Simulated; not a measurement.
**Ge (diamond structure), cut as (110) films, monohydride: gap against thickness**

Calculation: PBE (plane waves to 420 eV, PAW).

Model cells with vacuum, atoms relaxed in the symmetry of the start, in-plane lattice held; no spin polarisation, no spin-orbit coupling. t is the distance of the outer layers as cut. 9 of 12 runs at hand, spread evenly through the series. Cells whose bonds changed on relaxing and films under three layers or without a resolved gap are not counted.

```csv
cell,t (Å),Kohn-Sham gap (eV),fit,residual
Ge6H4,4.07,1.07,1.13,-0.06
Ge8H4,6.11,0.83,0.76,0.07
Ge12H4,10.18,0.54,0.47,0.07
Ge14H4,12.22,0.40,0.40,0.00
Ge18H4,16.29,0.29,0.31,-0.02
Ge20H4,18.33,0.30,0.27,0.03
Ge22H4,20.37,0.23,0.25,-0.02
Ge28H4,26.48,0.13,0.20,-0.07
```

Least squares on these 8 rows with a + b/t gives a = 0.03023, b = 4.479; the standard error (residuals over rows less coefficients) is 0.056 eV. It is the least of the forms tried; the others: a + b/t^1.5, 0.090 eV; a + b/t^2, 0.119 eV.

### Question
One run of the series is withheld: Ge30H4, t (Å) 28.51. What does the fit predict for it, and what does the run give?

### Answer
The fit gives 0.19 eV; the run gives 0.10 eV. The fit is high by 0.09 eV, within twice its standard error. The row lies beyond the fitted range.
